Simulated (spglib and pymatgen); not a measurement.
Simulated powder pattern, Fe Kα, λ = 1.93735 Å (kinematic, ideal powder, no thermal factors, no anomalous dispersion; the 14 strongest lines at most, above 1 %, up to 2θ = 90°):

```json
[
 {"2θ (°)": "39.98", "I/Imax (%)": "8.5"},
 {"2θ (°)": "42.18", "I/Imax (%)": "16"},
 {"2θ (°)": "42.25", "I/Imax (%)": "20"},
 {"2θ (°)": "42.79", "I/Imax (%)": "100"},
 {"2θ (°)": "46.82", "I/Imax (%)": "11"},
 {"2θ (°)": "48.02", "I/Imax (%)": "24"},
 {"2θ (°)": "55.15", "I/Imax (%)": "12"},
 {"2θ (°)": "56.33", "I/Imax (%)": "15"},
 {"2θ (°)": "56.72", "I/Imax (%)": "27"},
 {"2θ (°)": "57.83", "I/Imax (%)": "26"},
 {"2θ (°)": "63.80", "I/Imax (%)": "14"},
 {"2θ (°)": "73.20", "I/Imax (%)": "8.5"},
 {"2θ (°)": "84.08", "I/Imax (%)": "10"},
 {"2θ (°)": "85.34", "I/Imax (%)": "18"}
]
```

Which structure gives this pattern?
(A) YCoNi, Imma (No. 74), a = 5.0284 Å, b = 5.0583 Å, c = 7.1877 Å, α = β = γ = 90.00°
(B) Li(YGe)4, Pnma (No. 62), a = 7.1570 Å, b = 14.7215 Å, c = 7.7125 Å, α = β = γ = 90.00°
(C) YHoCo4, F-43m (No. 216), a = b = c = 7.1460 Å, α = β = γ = 90.00°
(D) Y2CoGe6, Amm2 (No. 38), a = 4.0789 Å, b = 4.0071 Å, c = 21.5029 Å, α = β = γ = 90.00°

D, Y2CoGe6, Amm2 (No. 38), a = 4.0789 Å, b = 4.0071 Å, c = 21.5029 Å, α = β = γ = 90.00°

Other candidates: YCoNi, DFT-relaxed, Materials Project mp-1215957; YHoCo4, DFT-relaxed, Materials Project mp-1215908; Li(YGe)4, DFT-relaxed, Materials Project mp-1210940.

The structure is the DFT-relaxed one (GGA, GGA+U or r2SCAN) of Materials Project entry mp-1206790. Worked out with spglib and pymatgen to 0.01 Å.
